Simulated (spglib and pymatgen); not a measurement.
Input:

```yaml
crystal:
  lattice:
    - [4.14167, 0.00000, 0.00000]
    - [0.00000, 4.14167, 0.00000]
    - [0.00000, 0.00000, 9.90884]
  atoms:
    - { symbol: Eu, position: [0.00000, 0.00000, 0.99710] }
    - { symbol: Eu, position: [0.50000, 0.50000, 0.50100] }
    - { symbol: Si, position: [0.00000, 0.00000, 0.62140] }
    - { symbol: Si, position: [0.00000, 0.00000, 0.37980] }
    - { symbol: Si, position: [0.50000, 0.50000, 0.87140] }
    - { symbol: Cu, position: [0.00000, 0.50000, 0.25650] }
    - { symbol: Cu, position: [0.50000, 0.00000, 0.25650] }
    - { symbol: Cu, position: [0.50000, 0.00000, 0.74880] }
    - { symbol: Cu, position: [0.00000, 0.50000, 0.74880] }
    - { symbol: Ge, position: [0.50000, 0.50000, 0.11870] }
```

Question: Determine the space group and list the independent atoms.

Answer: Tetragonal, point group 4mm, Pearson symbol tP10; the primitive cell holds 10 atoms. Sites, in one of the equivalent choices of origin:

Space group P4mm (No. 99); a = 4.142 Å, b = 4.142 Å, c = 9.909 Å, α = 90.00°, β = 90.00°, γ = 90.00°

```
atom  site  symmetry       x       y       z
----  ----  --------  ------  ------  ------
Eu      1a       4mm  0.0000  0.0000  0.9971
Eu      1b       4mm  0.5000  0.5000  0.5010
Si      1a       4mm  0.0000  0.0000  0.6214
Si      1a       4mm  0.0000  0.0000  0.3798
Si      1b       4mm  0.5000  0.5000  0.8714
Cu      2c      2mm.  0.0000  0.5000  0.2565
Cu      2c      2mm.  0.0000  0.5000  0.7488
Ge      1b       4mm  0.5000  0.5000  0.1187
```

Structure: Materials Project mp-1225406, relaxed with DFT. Analysis: spglib and pymatgen, 0.01 Å.
